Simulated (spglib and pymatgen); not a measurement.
# Gd2CF2: a form to analyse

A powder of Gd2CF2 is trigonal.

Simulated powder pattern, Cu Kα, λ = 1.54184 Å (kinematic, ideal powder, no thermal factors, no anomalous dispersion; the 18 strongest lines at most, above 1 %, up to 2θ = 90°):

| 2θ (°) | I/Imax (%) |
|---|---|
| 13.75 | 4.8 |
| 27.69 | 31 |
| 27.70 | 27 |
| 31.04 | 100 |
| 39.57 | 40 |
| 48.98 | 31 |
| 51.13 | 28 |
| 57.19 | 4.2 |
| 57.20 | 22 |
| 59.12 | 17 |
| 64.71 | 8.9 |
| 64.73 | 9.8 |
| 66.52 | 5.6 |
| 73.51 | 9.4 |
| 80.24 | 14 |
| 80.27 | 4.4 |
| 85.21 | 8.3 |
| 85.22 | 4.8 |

Question: Assign Miller indices and find the cell.

Answer: Centring P, a = 3.7198 Å, b = 3.7198 Å, c = 6.4400 Å, α = 90.00°, β = 90.00°, γ = 120.00°. Lines: 13.75° (0001), 27.69° (1 0 -1 0), 27.70° (0002), 31.04° (1 0 -1 1)+(0 1 -1 1), 39.57° (0 1 -1 2), 48.98° (1 1 -2 0), 51.13° (1 0 -1 3)+(0 1 -1 3), 57.19° (2 0 -2 0), 57.20° (1 1 -2 2), 59.12° (0 2 -2 1)+(2 0 -2 1), 64.71° (2 0 -2 2), 64.73° (0 1 -1 4)+(1 0 -1 4), 66.52° (1 1 -2 3), 73.51° (0 2 -2 3)+(2 0 -2 3), 80.24° (2 1 -3 1)+(1 2 -3 1), 80.27° (1 0 -1 5)+(0 1 -1 5), 85.21° (1 2 -3 2)+(2 1 -3 2), 85.22° (2 0 -2 4)+(0 2 -2 4). The structure behind the pattern has space group P-3m1 (No. 164); the lines alone need not fix it.

The structure is the DFT-relaxed one (GGA, GGA+U or r2SCAN) of Materials Project entry mp-8301. By spglib and pymatgen, symprec 0.01 Å.
